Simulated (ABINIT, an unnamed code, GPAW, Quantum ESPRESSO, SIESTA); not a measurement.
## LiMg (P1, 4 atoms in the cell) computed with different codes at matched settings

Self-consistent single point.

```yaml
crystal:
  lattice:
    - [5.69707, -1.54409, 0.00000]
    - [5.69707, 1.54409, 0.00000]
    - [-2.44633, 0.00000, 4.76380]
  atoms:
    - { symbol: Li, position: [0.38775, 0.35468, 0.71732] }
    - { symbol: Li, position: [0.60372, 0.63891, 0.28972] }
    - { symbol: Mg, position: [0.13178, 0.12768, 0.79860] }
    - { symbol: Mg, position: [0.87675, 0.87872, 0.19436] }
```

All programs got the same cell, k-point mesh and kind of occupations (in the unnamed code's words: kpoints.mp_grid.grid = 7 7 4; scf.occupations.method = fermi_dirac; scf.occupations.width = 0.136 eV); potentials, basis and cutoffs are each program's usual ones.

```json
[
 {"code": "ABINIT", "model": "PBEsol, norm-conserving pseudopotentials (PseudoDojo nc-sr-04 PBEsol standard)", "pressure (GPa)": "0.08", "largest force (eV/Å)": "0.303", "k-points": "99", "cutoff": "84 Ry"},
 {"code": "Quantum ESPRESSO", "model": "PBEsol, GBRV 1.5 ultrasoft (PBESOL) pseudopotentials", "pressure (GPa)": "0.09", "largest force (eV/Å)": "0.303", "k-points": "99", "cutoff": "40 Ry"},
 {"code": "unnamed code", "model": "PBEsol, PAW files made with PBE", "pressure (GPa)": "0.07", "largest force (eV/Å)": "0.302", "k-points": "99", "cutoff": "420 eV"},
 {"code": "GPAW", "model": "PBEsol, GPAW PAW datasets PBEsol (made by gpaw-setup)", "pressure (GPa)": "0.10", "largest force (eV/Å)": "0.304", "k-points": "99", "cutoff": "850 eV"},
 {"code": "SIESTA", "model": "GGA PBEsol, numerical atomic orbitals TZP, PseudoDojo PBEsol standard norm-conserving potentials (rewritten from UPF to PSML)", "pressure (GPa)": "1.19", "largest force (eV/Å)": "0.414", "k-points": "102", "cutoff": "grid 350 Ry"}
]
```

Size of the force on each atom (eV/Å): Sizes of forces hide their directions.

| code | Li1 | Li2 | Mg3 | Mg4 |
|---|---|---|---|---|
| ABINIT | 0.303 | 0.112 | 0.259 | 0.266 |
| Quantum ESPRESSO | 0.303 | 0.113 | 0.261 | 0.265 |
| unnamed code | 0.302 | 0.113 | 0.261 | 0.265 |
| GPAW | 0.304 | 0.113 | 0.261 | 0.265 |
| SIESTA | 0.353 | 0.156 | 0.414 | 0.356 |

The spread over the programs that give each value: pressure within 1.12 GPa; largest force within 0.112 eV/Å.

The starting cell comes from a database of computed structures (which also holds hypothetical and non-ambient phases and stackings), without a prior relaxation at this level. Its atoms were displaced at random from the sites of space group no. 12.

**Question.** Why do the programs differ, and what cannot be compared?

**Answer.** Differences of this kind can come from the potentials, where these differ, and from what each basis and cutoff leave unconverged. The valence holds different numbers of electrons (ABINIT 26, Quantum ESPRESSO 26, the unnamed code 26, GPAW 22, SIESTA 26). The zero of total energies and Fermi levels follows the potentials and each program's conventions, so they are not compared here. SIESTA uses small atom-centred bases, whose incompleteness enters pressures, forces and empty levels differently from a plane-wave cutoff. The unnamed code's pressure is given at a fixed set of plane waves, as the other plane-wave codes print theirs. The programs reduce the same mesh by symmetry to different extents, which changes the work and not the result. In the pressure, SIESTA (by 1.11) lies more than 1 GPa from the median of the plane-wave programs. In the force vectors, SIESTA (by 0.155) lies more than 0.08 eV/Å from the median of the plane-wave programs.

Left out of this page: CP2K (unsound by tests on forces, stress, charge or solver warnings); FLEUR (stopped by limits of time or memory).

Keys are those of the unnamed code.
